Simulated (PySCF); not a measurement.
Gas-phase reaction: 3 H₂BNH₂ + N → 3 B + 4 NH₃

Method: PySCF energies plus ideal-gas RRHO corrections (1 bar). † marks an energy on the PBE0/def2-TZVP geometry and frequencies; other levels use their own. CCSD(T) freezes the core. 6-31G* has spherical d functions here. Open shells (unrestricted): N (multiplicity 4), B (multiplicity 2, electronic degeneracy 6); the rest are closed-shell singlets. Spin-orbit splitting is ignored; it lowers the true energy and changes the entropy of B. B3LYP is the form with VWN-RPA correlation. H₂BNH₂: computed as isolated molecules; such fragments, hydroxides, amides, oligomers or adducts are transient or little studied in the gas. CCSD(T) isn't extrapolated to the basis-set limit; its ΔH°(298 K) is 1395.8 kJ in def2-SVP and 1297.7 kJ in def2-TZVPP. The harmonic model lacks anharmonicity and excited electronic states, which grow with temperature; levels with a mode under 35 cm⁻¹ are left out.

ΔH° and ΔS° at 298 K: B3LYP/6-31G* 1442 kJ, 391 J/K; B3LYP/def2-TZVP† 1353 kJ, 392 J/K; CCSD(T)/def2-TZVPP† 1298 kJ, 392 J/K.

Task: With the heat capacities included, give log10 K (1 bar) at 600, 800, 1200, 2000, 2500 K from B3LYP/6-31G*, B3LYP/def2-TZVP†, CCSD(T)/def2-TZVPP†.

Result: 
```tsv
T (K)	B3LYP/6-31G*	B3LYP/def2-TZVP†	CCSD(T)/def2-TZVPP†
600	-104.9	-97.1	-92.2
800	-73.5	-67.6	-63.9
1200	-42.2	-38.2	-35.8
2000	-17.5	-15.0	-13.5
2500	-10.2	-8.1	-7.0
```
